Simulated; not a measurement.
Job for the program: R-wB97M-V/def2-TZVPPD on PH3 (SMILES P). Files ending in .json are basis or fitting sets from the Basis Set Exchange.

Input for the program:
```yaml
crystal:
  periodic: [false, false, false]
  atoms:
    - {symbol: P, position_ang: [-0.46283783, -0.26473773, -0.37226288]}
    - {symbol: H, position_ang: [0.86824069, 0.18492822, -0.52117935]}
    - {symbol: H, position_ang: [-0.71969000, -0.34559994, -1.76635314]}
    - {symbol: H, position_ang: [-1.00911237, 1.02969466, -0.22386167]}
basis:
  gaussian:
    orbitals: def2-TZVPPD.json
hamiltonian:
  xc: {name: wB97M-V}
scf: {lower_state_search: off}
```

The log:

```
Functional definition: wB97M-V
[...]
these checks for a lower state are left out or cut short: stability, starts, cluster_reference, orbital_swaps, neighbouring_geometries, increment
integrals: 0.03 GiB planned
502 factors; their error is unknown
integrals: 0.06 GiB planned
148 factors; integrals over basis functions are off by at most 2.6e-5 eV
mean field: 0.30 GiB planned
mean field evaluation 1: about -9336.4404 eV, gradient 7.2e0 eV
mean field evaluation 2: about -9336.6264 eV, gradient 3.5e0 eV
mean field evaluation 4: about -9336.6561 eV, gradient 1.7e-1 eV
mean field evaluation 8: about -9336.6574 eV, gradient 3.2e-2 eV
mean field evaluation 16: about -9336.6574 eV, gradient 1.8e-6 eV
mean field -9336.65739130 eV, -343.1158305164 hartree, gradient 1.8e-6 eV, S^2 0.000000; 0 other end points of the search recorded, 0 dependent functions left out
reference -9336.65742575 eV, -343.1158317827 hartree; 9, 9 occupied and 90, 90 virtual orbitals, 502 factors
Total energy: -9336.65742575 eV, -343.1158317827 hartree
Checks for a lower state left out: stability, starts, cluster_reference, orbital_swaps, neighbouring_geometries, increment
```

Self-consistency was reached.

Cost: roughly 1.4 core-seconds.
